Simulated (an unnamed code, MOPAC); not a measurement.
Bond stretch in BN, triplet.

- FCI = full CI/def2-SVP, frozen core run with the unnamed code
- UCCSD = CCSD on UHF/def2-SVP, frozen core (unnamed code)
- PM6, unrestricted, heats of formation (MOPAC)
- NEVPT4(SD) = FIC NEVPT4(SD) on CASSCF(8,8)/def2-SVP, frozen core run with the unnamed code

Energies are in eV, each relative to the lowest point of its own curve near equilibrium.

```tsv
R / Å	FCI	UCCSD	PM6	NEVPT4(SD)
1.12	2.017	1.905	1.388	2.010
1.18	0.917	0.832	0.609	0.911
1.23	0.377	0.319	0.224	0.373
1.28	0.091	0.064	0.035	0.089
1.32	0.000	0.000	0.000	0.000
1.36	0.004	0.033	0.050	0.005
1.40	0.080	0.141	0.168	0.084
1.44	0.214	0.393	0.339	0.217
1.53	0.643	—	0.850	0.650
1.61	1.106	—	1.374	1.113
```

At the longest distance, 1.61 Å, PM6 lies highest above its minimum (1.374 eV) and FCI lowest (1.106 eV).

A dash means that the run gave no value there, or that the column was ended at a point which the program doubted or which failed a test of continuity chosen for this set; such a test can also cut sound points.

The scan ran from 1.05 to 5.31 Å; beyond the distances shown full CI changes its symmetry label. The unrestricted determinant behind UCCSD is spin-contaminated at 1.40 to 1.61 Å (<S²> up to 2.4, against 2.00 for a pure triplet).
